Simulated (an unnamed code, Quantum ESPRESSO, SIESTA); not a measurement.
# Code comparison for Mg₆SiSn (P1, 8 atoms in the cell)

Self-consistent single point.

```xyz
8
Lattice="5.1541 0.0000 0.0000 0.0000 3.0418 5.5056 0.0000 -3.0418 5.5056" Properties=species:S:1:pos:R:3 pbc="T T T"
Mg    -0.0005     1.4507     6.5025
Mg    -0.0349    -1.4708     6.5394
Mg    -0.0096    -0.0013     3.6720
Mg     2.5837     1.5319     4.5778
Mg     2.5891    -1.5151     4.5638
Mg     2.5852     0.0033     1.8832
Si     2.5647    -0.0134     7.0548
Sn     0.0304     0.0148     9.2510
```

Shared settings, as the unnamed code writes them: kpoints.mp_grid.grid = 5 4 4; scf.occupations.method = gaussian; scf.occupations.width = 0.1 eV. Potentials and cutoffs stand in the table.

```tsv
code	model	pressure (GPa)	largest force (eV/Å)	cutoff
unnamed code	PBEsol, PAW files made with PBE	-0.84	0.143	default
SIESTA	GGA PBEsol, numerical atomic orbitals DZP, PseudoDojo PBEsol standard norm-conserving potentials (rewritten from UPF to PSML)	1.14	0.284	grid 400 Ry
Quantum ESPRESSO	PBEsol, GBRV 1.5 ultrasoft (PBESOL) pseudopotentials	-0.86	0.143	40 Ry
```

Size of the force on each atom (eV/Å): Sizes of forces hide their directions.

```json
[
 {"code": "unnamed code", "Mg1": "0.113", "Mg2": "0.133", "Mg3": "0.068", "Mg4": "0.037", "Mg5": "0.075", "Mg6": "0.143", "Si7": "0.060", "Sn8": "0.135"},
 {"code": "SIESTA", "Mg1": "0.230", "Mg2": "0.284", "Mg3": "0.153", "Mg4": "0.040", "Mg5": "0.144", "Mg6": "0.236", "Si7": "0.218", "Sn8": "0.107"},
 {"code": "Quantum ESPRESSO", "Mg1": "0.114", "Mg2": "0.133", "Mg3": "0.067", "Mg4": "0.036", "Mg5": "0.074", "Mg6": "0.143", "Si7": "0.061", "Sn8": "0.137"}
]
```

The spread over the programs that give each value: pressure within 2.00 GPa; largest force within 0.141 eV/Å.

SIESTA uses small atom-centred bases, whose incompleteness enters pressures, forces and empty levels differently from a plane-wave cutoff. The unnamed code's pressure is given at a fixed set of plane waves, as the other plane-wave codes print theirs. In the pressure, SIESTA (by 1.99) lies more than 1 GPa from the median of the plane-wave programs. In the force vectors, SIESTA (by 0.249) lies more than 0.08 eV/Å from the median of the plane-wave programs.

On the base mesh (3 3 3) the same programs gave: the unnamed code pressure -1.15 GPa; Quantum ESPRESSO pressure -1.17 GPa; SIESTA pressure 0.79 GPa.

The values differ from the base mesh's, so the mesh still matters here: the table compares the programs at equal settings.

The starting cell comes from a database of computed structures (which also holds hypothetical and non-ambient phases and stackings), without a prior relaxation at this level. Its atoms were displaced at random from the sites of space group no. 38.

Left out of this page: CP2K (unsound by tests on forces, stress, charge or solver warnings).

Keys are those of the unnamed code.
